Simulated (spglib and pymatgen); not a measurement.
La2ZrSe5: orthorhombic, a = 12.0756 Å, b = 8.5705 Å, c = 7.7735 Å, α = 90.00°, β = 90.00°, γ = 90.00°.

**Question.** Give the spacings of the planes (-2 2 3) and (100) and the angle between them.

**Answer.** d(-2 2 3) = 2.081 Å, d(100) = 12.076 Å, angle between normals 110.2°; both lie in the zone [0 3 -2].

**Question.** Compute d for (3 -1 1) and (2 -1 3) and their interplanar angle.

**Answer.** d(3 -1 1) = 3.299 Å, d(2 -1 3) = 2.294 Å, angle between normals 37.8°; both lie in the zone [-2 -7 -1].

**Question.** Give the spacings of the planes (113) and (231) and the angle between them.

**Answer.** d(113) = 2.430 Å, d(231) = 2.451 Å, angle between normals 51.7°; both lie in the zone [-8 5 1].

The structure is the DFT-relaxed one (GGA, GGA+U or r2SCAN) of Materials Project entry mp-1200409. Worked out with spglib and pymatgen to 0.01 Å.
